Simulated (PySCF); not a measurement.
Gas-phase reaction: CuI + H2 ⇌ CuH + HI

Method: PySCF energies (xtb for GFN2) plus ideal-gas RRHO corrections (1 bar). † marks an energy on the PBE0/def2-TZVP geometry and frequencies; other levels use their own. MP2 and CCSD(T) freeze the core. All species are closed-shell singlets. B3LYP is the form with VWN-RPA correlation. I: scalar-relativistic def2 core potential, no spin-orbit coupling. Cu: all electrons, no relativistic terms. MP2 isn't extrapolated to the basis-set limit; its ΔH°(298 K) is 177.3 kJ in def2-SVP and 153.2 kJ in def2-TZVPP. CCSD(T) isn't extrapolated to the basis-set limit; its ΔH°(298 K) is 161.9 kJ in def2-SVP and 145.3 kJ in def2-TZVPP. The harmonic model lacks anharmonicity and excited electronic states, which grow with temperature; levels with a mode under 35 cm⁻¹ are left out. Warning, large T1 diagnostic: CuH (CCSD(T)/def2-TZVPP†).

| level | ΔE electronic, kJ | ΔH°(298 K), kJ | ΔS°(298 K), J/K | ΔG°(1800 K), kJ |
|---|---|---|---|---|
| B3LYP/def2-TZVP† | 143 | 139 | 16 | 118 |
| BLYP/def2-TZVP† | 128 | 124 | 16 | 102 |
| CCSD(T)/def2-TZVPP† | 149 | 145 | 16 | 124 |
| GFN2-xTB | 1 | 1 | 14 | -18 |
| HF/def2-TZVP† | 196 | 191 | 16 | 170 |
| MP2/def2-SVP† | 181 | 177 | 16 | 156 |
| PBE/def2-TZVP† | 134 | 130 | 16 | 108 |
| LDA/def2-TZVP† | 125 | 121 | 16 | 99 |
| ωB97M-V/def2-TZVP† | 154 | 150 | 16 | 128 |
| ωB97X-V/def2-TZVP† | 158 | 154 | 16 | 133 |
ΔH° is lowest at GFN2-xTB and highest at HF/def2-TZVP†. No reference value is set beside these.
